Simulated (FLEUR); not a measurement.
## Converging the basis cutoff: NaCl (I4mm, 2 atoms in the cell)

```yaml
crystal:
  lattice:
    - [0.00000, 2.82846, 2.82846]
    - [2.82846, 0.00000, 2.82846]
    - [2.82846, 2.82846, 0.00000]
  atoms:
    - { symbol: Na, position: [0.00884, 0.00884, 0.99116] }
    - { symbol: Cl, position: [0.50000, 0.50000, 0.50000] }
```

Level of theory: FLEUR with PBE, all-electron FLAPW (FLEUR), scalar-relativistic valence.

Base settings: Kmax = 4.1 1/bohr; GmaxXC = 14.3 1/bohr; xcFunctional = pbe; jspins = 1; l_soc = F; mode = hist; fermiSmearingEnergy = 0.00036749 Htr; mesh (inpgen div1-3) = 3 3 3; inpgen gamma flag = false; Gmax = 14.3 1/bohr.

Moved along: Gmax, GmaxXC.

The second cell is the first with its lattice scaled by 0.98.

The mesh stays at the base's, so the ladder's end is converged at best in this setting alone.

Only quantities that move along the ladder and can be compared are tabulated; the gap is left out on so coarse a mesh.

Core times come from one kind of shared machine, to one figure; runs under 30 s give none.

The starting cell has typed, rounded lattice constants, without a prior relaxation at this level. Its lattice was rescaled by up to half a per cent. One atom was moved a little off its site on purpose. Values depend on the basis (sphere radii, cutoffs, local orbitals), which need not be converged.

```csv
Kmax,free energy less the last step's (meV/atom),energy of the compressed cell less the first (meV/atom),core time / last (rough)
2.43 1/bohr,288.98,-5.34,–
2.59 1/bohr,138.65,26.50,–
2.75 1/bohr,70.16,11.40,–
2.9 1/bohr,32.33,19.10,–
3.04 1/bohr,22.12,10.87,–
3.18 1/bohr,11.51,12.98,–
3.43 1/bohr,4.44,14.22,–
3.67 1/bohr,1.94,13.90,0.3
3.89 1/bohr,1.02,13.92,0.3
4.1 1/bohr,0.58,13.93,0.4
4.3 1/bohr,0.39,13.95,0.5
4.49 1/bohr,0.26,13.94,0.6
4.76 1/bohr,0.15,13.93,0.6
5.02 1/bohr,0.09,13.91,0.8
5.42 1/bohr,0.00,13.91,1
```

Coarsest Kmax that holds the energy of the compressed cell less the first within 0.5 meV/atom of the last step, with all finer ones: 3.43 1/bohr; the step before is off by 0.93 meV/atom.

Coarsest Kmax that holds the free energy within 5 meV/atom of the last step, with all finer ones: 3.43 1/bohr; the step before is off by 12 meV/atom.

The energy difference between the two cells stays within 1 meV/atom of the last step's from 3.18 1/bohr on, the total only from 4.1 1/bohr on: much of the error is common to both cells and cancels.
